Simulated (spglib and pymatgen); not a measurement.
Space group R-3c, hexagonal axes (No. 167); a = b = 9.1421 Å, c = 31.7034 Å, α = β = 90.00°, γ = 120.00°

```
atom  site  symmetry       x       y       z
----  ----  --------  ------  ------  ------
Sr     12c        3.  0.0000  0.0000  0.1894
Re     36f         1  0.1769  0.0277  0.0342
S      36f         1  0.0052  0.3902  0.1969
S      18e        .2  0.2559  0.2559  0.2500
S      12c        3.  0.0000  0.0000  0.0923
```

Decompose the zone-centre vibrations into irreducible representations and say which are IR or Raman active.

Point group -3m, 38 atoms in the primitive cell, 114 modes. Γ = 9A1g + 10A2g + 19Eg + 9A1u + 10A2u + 19Eu. Acoustic: A2u + Eu. IR active: 9A2u + 18Eu. Raman active: 9A1g + 19Eg. Silent: 10A2g + 9A1u. (Labels as in phonopy's character tables, standard setting.)…

Which tensor components does the point group allow?


- Point group = -3m
- Centre of inversion = yes
- Chiral (Sohncke) group = no
- Spontaneous polarisation = forbidden
- Dielectric tensor = 2 independent; non-zero ε11, ε22, ε33
- Piezoelectric tensor = all zero
- Elastic tensor = 6 independent; non-zero C11, C12, C13, C14, C22, C23, C24, C33, C44, C55, C56, C66

(Cartesian frame: a along x, b in the xy plane; Voigt indices.)

The structure is the DFT-relaxed one (GGA, GGA+U or r2SCAN) of Materials Project entry mp-1199935. Analysis: spglib and pymatgen, 0.01 Å.
